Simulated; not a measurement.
**Predicting one run from its neighbours: the energy against the cutoff, CsBr (P4mm, 2 atoms in the cell)**

```yaml
crystal:
  lattice:
    - [4.26855, 0.00000, 0.00000]
    - [0.00000, 4.26855, 0.00000]
    - [0.00000, 0.00000, 4.26855]
  atoms:
    - { symbol: Cs, position: [0.00000, 0.00000, 0.01171] }
    - { symbol: Br, position: [0.50000, 0.50000, 0.50000] }
```

Computed with PBE (plane waves, PAW).

Base settings: basis.ecutwfc = 420 eV; kpoints.mp_grid.grid = 6 6 6; hamiltonian.xc = pbe; hamiltonian.pseudopotentials = {kind: paw} (the program's default PAW files); scf.occupations.method = fermi_dirac; scf.occupations.width = 0.02 eV.

The last step of the ladder, which sets the zero, is basis.ecutwfc = 1010 eV.

The starting cell has typed, rounded lattice constants, without a prior relaxation at this level. Its lattice was rescaled by up to half a per cent. One atom was moved a little off its site on purpose.

An empirical form for the window shown: the miss falls exponentially with the largest wave vector, which goes as √cutoff: ln(ΔF) = a + b·√cutoff.

| basis.ecutwfc | √cutoff (√eV) | F less the last step's (meV/atom) | ln of it |
|---|---|---|---|
| 170 eV | 13.038 | 1181.56 | 7.075 |
| 190 eV | 13.784 | ? | ? |
| 210 eV | 14.491 | 394.04 | 5.976 |
| 230 eV | 15.166 | 211.40 | 5.354 |
| 250 eV | 15.811 | 108.83 | 4.690 |

Fit the line to the 4 rows given and predict the withheld one.

Means: x̄ = 14.627, ȳ = 5.7738. Σ(x − x̄)(y − ȳ) = -3.605 and Σ(x − x̄)² = 4.236, so b = -0.8510 and a = ȳ − b·x̄ = 18.221; ΔF halves for each 0.81 in √cutoff. The largest residual of the fitted rows is 0.087. At x = 13.784 the line gives 6.491, that is 659 meV/atom. The run gave 700.28 meV/atom, a miss of 41.28 meV/atom (6 %). The table is a window of a longer ladder. The rows were chosen because the form fits them, the withheld one included, so this shows the method and is no test of the form.

Left out of this page: 10 runs of the series outside the window shown, repeating another row's setting, or not comparable.

Keys are those of the program.
